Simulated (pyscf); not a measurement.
Optimised with ωB97X-D3(BJ)/def2-SVP in PySCF.

Problem. For the elementary gas-phase step H₃Si–Cl + HO–SnH₃ → HO–SiH₂–Cl + SnH₄ (singlet surface; H–Si, O–Sn broken, O–Si, H–Sn formed), what barrier and reaction energy does ωB97M-D3(BJ)/def2-TZVP give, measured from the separated reactants?

Solution. ΔE‡ = 0.27 eV, ΔE = -0.98 eV. Zero-point energy shifts the barrier by +0.08 eV. It is a four-centre exchange, with an imaginary mode of 229i cm⁻¹. On the reactant side the descent ends in a complex (not fully relaxed), 0.24 eV under the separated species and 0.44 eV under the saddle at ωB97X-D3(BJ)/def2-TZVP. One saddle was located; it need not be the lowest between these sides. Elements past Kr carry the def2 core potentials, without spin-orbit coupling.
